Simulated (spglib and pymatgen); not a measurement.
Simulated powder pattern, Co Kα, λ = 1.79026 Å (kinematic, ideal powder, no thermal factors, no anomalous dispersion; the 14 strongest lines at most, above 1 %, up to 2θ = 90°):

| 2θ (°) | I/Imax (%) |
|---|---|
| 17.10 | 16 |
| 19.77 | 98 |
| 28.11 | 100 |
| 33.09 | 19 |
| 40.17 | 97 |
| 43.95 | 14 |
| 45.16 | 46 |
| 49.75 | 43 |
| 58.11 | 61 |
| 62.01 | 23 |
| 65.78 | 20 |
| 73.00 | 20 |
| 76.50 | 11 |
| 79.95 | 22 |

### Question
To which candidate does the pattern belong?
(A) K2EuAgCl6, Fm-3m (No. 225), a = b = c = 10.7703 Å, α = β = γ = 90.00°
(B) K4Cu4Cl10O, C2/c (No. 15), a = 14.6631 Å, b = 14.8872 Å, c = 8.9124 Å, α = γ = 90.00°, β = 104.03°
(C) K2EuCuCl6, Fm-3m (No. 225), a = b = c = 10.4260 Å, α = β = γ = 90.00°
(D) K2LuCuCl6, Fm-3m (No. 225), a = b = c = 10.2493 Å, α = β = γ = 90.00°

### Answer
C, K2EuCuCl6, Fm-3m (No. 225), a = b = c = 10.4260 Å, α = β = γ = 90.00°

Other candidates: K2LuCuCl6, DFT-relaxed, Materials Project mp-1112229; K2EuAgCl6, DFT-relaxed, Materials Project mp-1112472; K4Cu4Cl10O, DFT-relaxed, Materials Project mp-561512.

The structure is the DFT-relaxed one (GGA, GGA+U or r2SCAN) of Materials Project entry mp-1111984. Worked out with spglib and pymatgen to 0.01 Å.
